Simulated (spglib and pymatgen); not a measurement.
```cif
data_Co4Sn4Tm4
_chemical_formula_sum 'Tm4 Co4 Sn4'
_space_group_name_H-M_alt 'Pnma'
_space_group_IT_number 62
_space_group_name_Hall '-P 2ac 2n'
_cell_length_a 7.10765
_cell_length_b 4.48971
_cell_length_c 7.43512
_cell_angle_alpha 90.000
_cell_angle_beta 90.000
_cell_angle_gamma 90.000
loop_
_atom_site_label
_atom_site_type_symbol
_atom_site_symmetry_multiplicity
_atom_site_Wyckoff_symbol
_atom_site_fract_x
_atom_site_fract_y
_atom_site_fract_z
_atom_site_occupancy
Tm1 Tm 4 c 0.01415 0.75000 0.20812 1
Co1 Co 4 c 0.15583 0.25000 0.43699 1
Sn1 Sn 4 c 0.28942 0.25000 0.10358 1
```

### Question
What layers does a cut along (010) meet, and what is the surface unit cell?

### Answer
Surface mesh 7.108 Å × 7.435 Å, angle 90.0°, area 52.85 Å². The stacking repeats (up to a lateral shift) every 4.490 Å. Layers (atoms within 0.1 Å grouped), per mesh:

```tsv
layer	height (Å)	atoms	gap to next (Å)
1	0.00	Co2 Sn2 Tm2	2.24
2	2.24	Co2 Sn2 Tm2	2.24
```

The structure is the DFT-relaxed one (GGA, GGA+U or r2SCAN) of Materials Project entry mp-1103069. By spglib and pymatgen, symprec 0.01 Å.
